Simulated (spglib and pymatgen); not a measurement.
BaGaH5 structure problem

Space group P2₁ (No. 4); a = 5.013 Å, b = 4.587 Å, c = 8.626 Å, α = 90.00°, β = 90.15°, γ = 90.00°

```tsv
atom	site	symmetry	x	y	z
Ba	2a	1	0.2456	0.2429	0.3379
Ga	2a	1	0.2565	0.3297	0.8572
H	2a	1	0.7442	0.1751	0.1564
H	2a	1	0.0109	0.2265	0.7526
H	2a	1	0.4788	0.7276	0.2289
H	2a	1	0.2396	0.2073	0.0256
H	2a	1	0.7465	0.2394	0.4829
```

Q: Which lines does a powder of this crystal give with neutron radiation (λ = 1.5401 Å)?

A: Simulated powder pattern, neutron, λ = 1.5401 Å (kinematic, ideal powder, no thermal factors, coherent scattering alone; the 30 strongest lines at most, above 1 %, up to 2θ = 90°):

```json
[
 {"2θ (°)": "26.30", "d (Å)": "3.384", "I/Imax (%)": "100", "hkl": "(110)"},
 {"2θ (°)": "27.21", "d (Å)": "3.274", "I/Imax (%)": "21", "hkl": "(-1 0 2)"},
 {"2θ (°)": "27.28", "d (Å)": "3.265", "I/Imax (%)": "21", "hkl": "(102)"},
 {"2θ (°)": "28.37", "d (Å)": "3.142", "I/Imax (%)": "64", "hkl": "(012)"},
 {"2θ (°)": "36.85", "d (Å)": "2.436", "I/Imax (%)": "38", "hkl": "(013)"},
 {"2θ (°)": "39.24", "d (Å)": "2.293", "I/Imax (%)": "23", "hkl": "(020)"},
 {"2θ (°)": "41.11", "d (Å)": "2.193", "I/Imax (%)": "21", "hkl": "(-1 1 3)"},
 {"2θ (°)": "41.19", "d (Å)": "2.189", "I/Imax (%)": "23", "hkl": "(113)"},
 {"2θ (°)": "41.57", "d (Å)": "2.170", "I/Imax (%)": "26", "hkl": "(-2 0 2)"},
 {"2θ (°)": "41.68", "d (Å)": "2.165", "I/Imax (%)": "25", "hkl": "(202)"},
 {"2θ (°)": "41.84", "d (Å)": "2.156", "I/Imax (%)": "37", "hkl": "(004)"},
 {"2θ (°)": "42.33", "d (Å)": "2.133", "I/Imax (%)": "28", "hkl": "(-2 1 1)"},
 {"2θ (°)": "42.38", "d (Å)": "2.130", "I/Imax (%)": "20", "hkl": "(211)"},
 {"2θ (°)": "46.23", "d (Å)": "1.961", "I/Imax (%)": "31", "hkl": "(-2 1 2)"},
 {"2θ (°)": "46.33", "d (Å)": "1.958", "I/Imax (%)": "39", "hkl": "(212)"},
 {"2θ (°)": "48.40", "d (Å)": "1.878", "I/Imax (%)": "17", "hkl": "(-1 2 2)"},
 {"2θ (°)": "48.45", "d (Å)": "1.877", "I/Imax (%)": "18", "hkl": "(122)"},
 {"2θ (°)": "50.06", "d (Å)": "1.820", "I/Imax (%)": "19", "hkl": "(-1 1 4)"},
 {"2θ (°)": "50.87", "d (Å)": "1.793", "I/Imax (%)": "13", "hkl": "(023)"},
 {"2θ (°)": "54.14", "d (Å)": "1.692", "I/Imax (%)": "15", "hkl": "(220)"},
 {"2θ (°)": "58.49", "d (Å)": "1.576", "I/Imax (%)": "26", "hkl": "(-2 2 2)"},
 {"2θ (°)": "58.57", "d (Å)": "1.574", "I/Imax (%)": "26", "hkl": "(222)"},
 {"2θ (°)": "58.70", "d (Å)": "1.571", "I/Imax (%)": "33", "hkl": "(024)"},
 {"2θ (°)": "58.74", "d (Å)": "1.570", "I/Imax (%)": "21", "hkl": "(310)"},
 {"2θ (°)": "60.09", "d (Å)": "1.538", "I/Imax (%)": "21", "hkl": "(214)+(-1 1 5)"},
 {"2θ (°)": "70.76", "d (Å)": "1.330", "I/Imax (%)": "15", "hkl": "(-1 2 5)+(224)"},
 {"2θ (°)": "71.13", "d (Å)": "1.324", "I/Imax (%)": "19", "hkl": "(-1 1 6)"},
 {"2θ (°)": "74.80", "d (Å)": "1.268", "I/Imax (%)": "13", "hkl": "(314)"},
 {"2θ (°)": "82.76", "d (Å)": "1.165", "I/Imax (%)": "19", "hkl": "(-4 1 2)"},
 {"2θ (°)": "88.88", "d (Å)": "1.100", "I/Imax (%)": "13", "hkl": "(420)"}
]
```

The structure is the DFT-relaxed one (GGA, GGA+U or r2SCAN) of Materials Project entry mp-1103816. Worked out with spglib and pymatgen to 0.01 Å.
